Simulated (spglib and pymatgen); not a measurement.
Simulated powder pattern, Co Kα, λ = 1.79026 Å (kinematic, ideal powder, no thermal factors, no anomalous dispersion; the 14 strongest lines at most, above 1 %, up to 2θ = 90°):

```csv
2θ (°),I/Imax (%)
20.19,91
32.99,21
33.51,23
38.67,16
38.81,53
38.88,100
39.30,38
40.51,27
41.05,18
47.05,20
47.65,38
62.57,16
63.51,29
69.20,58
```

Question: Which structure gives this pattern?
(A) CaSnO3, R-3, hexagonal axes (No. 148), a = b = 5.5173 Å, c = 15.3099 Å, α = β = 90.00°, γ = 120.00°
(B) Mn2SnO4, Imma (No. 74), a = 6.2097 Å, b = 6.3284 Å, c = 8.9711 Å, α = β = γ = 90.00°
(C) MnSnO3, R-3, hexagonal axes (No. 148), a = b = 5.3779 Å, c = 14.4392 Å, α = β = 90.00°, γ = 120.00°
(D) Sr2SnO4, Cmce (No. 64), a = 5.7240 Å, b = 12.5671 Å, c = 5.8137 Å, α = β = γ = 90.00°

Answer: B, Mn2SnO4, Imma (No. 74), a = 6.2097 Å, b = 6.3284 Å, c = 8.9711 Å, α = β = γ = 90.00°

Other candidates: MnSnO3, DFT-relaxed, Materials Project mp-20569; CaSnO3, DFT-relaxed, Materials Project mp-4190; Sr2SnO4, DFT-relaxed, Materials Project mp-4941.

Coordinates from mp-36884 of the Materials Project (computed, not measured). Worked out with spglib and pymatgen to 0.01 Å.
